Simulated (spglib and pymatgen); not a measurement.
Simulated powder pattern, Co Kα, λ = 1.79026 Å (kinematic, ideal powder, no thermal factors, no anomalous dispersion; the 14 strongest lines at most, above 1 %, up to 2θ = 90°):

| 2θ (°) | I/Imax (%) |
|---|---|
| 15.60 | 9.3 |
| 23.72 | 8.9 |
| 35.96 | 11 |
| 36.39 | 14 |
| 37.06 | 100 |
| 40.38 | 66 |
| 40.77 | 20 |
| 49.41 | 17 |
| 52.60 | 7.1 |
| 58.43 | 9.5 |
| 59.19 | 8.8 |
| 64.92 | 8.1 |
| 76.92 | 19 |
| 80.08 | 16 |

Q: To which candidate does the pattern belong?
A. Tb5BiPt2, I4/mcm (No. 140), a = b = 7.8508 Å, c = 13.6943 Å, α = β = γ = 90.00°
B. TbBiRh, P-62m (No. 189), a = b = 7.6227 Å, c = 3.9878 Å, α = β = 90.00°, γ = 120.00°
C. Tb(SiAu)2, I4/mmm (No. 139), a = b = 4.2438 Å, c = 10.1885 Å, α = β = γ = 90.00°
D. Tb5BiAu2, I4/mcm (No. 140), a = b = 8.2021 Å, c = 13.1893 Å, α = β = γ = 90.00°

A: D, Tb5BiAu2, I4/mcm (No. 140), a = b = 8.2021 Å, c = 13.1893 Å, α = β = γ = 90.00°

Other candidates: Tb5BiPt2, DFT-relaxed, Materials Project mp-1208418; Tb(SiAu)2, DFT-relaxed, Materials Project mp-569577; TbBiRh, DFT-relaxed, Materials Project mp-1205981.

Coordinates from mp-1179009 of the Materials Project (computed, not measured). By spglib and pymatgen, symprec 0.01 Å.
